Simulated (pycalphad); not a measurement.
**Effect of Mn content in Ti-Mn**

All values are pycalphad results on the COST 507 light-alloy database (1999) (1 atm), not direct measurements. The data set is of 1999 and partly superseded. Phase fractions are per mole of atoms. Kinetics are ignored, which matters at the lower temperatures.

```csv
alloy,liquidus (°C),first solid,solidus (°C),phases at 237 °C
Ti-4.734Mn (wt.%),1615,BCC_A2,1550,"HCP_A3 0.92, ALPHA_TIMN 0.08"
Ti-9.411Mn (wt.%),1561,BCC_A2,1450,"HCP_A3 0.83, ALPHA_TIMN 0.17"
Ti-14.03Mn (wt.%),1506,BCC_A2,1369,"HCP_A3 0.75, ALPHA_TIMN 0.25"
Ti-18.6Mn (wt.%),1450,BCC_A2,1305,"HCP_A3 0.67, ALPHA_TIMN 0.33"
Ti-69.4Mn (wt.%),1324,LAVES_C14,1317,LAVES_C14 1.00
```

Database names, with the compositions (at.%) that they take in these runs: ALPHA_TIMN: Ti 50 Mn 50; LAVES_C14: Mn 66 Ti 34. BCC_A2 is bcc; HCP_A3 is hcp.
